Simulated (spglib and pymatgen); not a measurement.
```cif
data_Ba20Br24O16Si4
_chemical_formula_sum 'Ba20 Si4 Br24 O16'
_space_group_name_H-M_alt 'C2/c'
_space_group_IT_number 15
_space_group_name_Hall '-C 2yc'
_cell_length_a 9.99011
_cell_length_b 15.51217
_cell_length_c 12.17178
_cell_angle_alpha 90.000
_cell_angle_beta 104.803
_cell_angle_gamma 90.000
loop_
_atom_site_label
_atom_site_type_symbol
_atom_site_symmetry_multiplicity
_atom_site_Wyckoff_symbol
_atom_site_fract_x
_atom_site_fract_y
_atom_site_fract_z
_atom_site_occupancy
Ba1 Ba 8 f 0.44500 0.12130 0.01680 1
Ba2 Ba 4 e 0.00000 0.20980 0.25000 1
Ba3 Ba 8 f 0.16480 0.07710 0.63610 1
Si1 Si 4 e 0.00000 0.42460 0.25000 1
Br1 Br 4 e 0.00000 0.24430 0.75000 1
Br2 Br 8 f 0.13090 0.14940 0.04890 1
Br3 Br 8 f 0.18430 0.03280 0.36650 1
Br4 Br 4 d 0.25000 0.25000 0.50000 1
O1 O 8 f 0.11610 0.36010 0.21490 1
O2 O 8 f 0.07570 0.47960 0.36560 1
```

List the strongest reflections for Cu Kα radiation (λ = 1.54184 Å).

Simulated powder pattern, Cu Kα, λ = 1.54184 Å (kinematic, ideal powder, no thermal factors, no anomalous dispersion; the 30 strongest lines at most, above 1 %, up to 2θ = 90°):

```tsv
2θ (°)	d (Å)	I/Imax (%)	hkl
20.40	4.354	40	(112)
21.35	4.162	41	(-2 2 1)
21.68	4.100	33	(220)
22.91	3.881	24	(-1 1 3)
23.61	3.769	29	(-2 2 2)
24.16	3.683	27	(041)
26.13	3.410	33	(132)
27.40	3.255	21	(-3 1 1)
27.55	3.238	50	(042)
28.17	3.168	83	(-1 3 3)
28.31	3.152	86	(310)
29.12	3.066	31	(222)
30.26	2.954	18	(150)
30.62	2.919	34	(-1 5 1)
31.01	2.883	100	(-2 4 2)
31.15	2.871	36	(311)
31.30	2.858	39	(-2 0 4)
31.65	2.827	31	(-3 1 3)
31.71	2.822	34	(241)
31.81	2.813	59	(151)
31.84	2.811	24	(133)
32.55	2.751	72	(024)
33.01	2.714	20	(-3 3 2)
34.55	2.596	23	(114)
36.18	2.483	24	(-3 1 4)
40.03	2.252	24	(025)
41.60	2.171	21	(-1 5 4)
45.25	2.004	27	(-4 4 3)
50.58	1.805	31	(423)+(-2 8 1)
60.48	1.531	24	(-3 9 1)
```

Structure: Materials Project mp-553884, relaxed with DFT. Analysis: spglib and pymatgen, 0.01 Å.
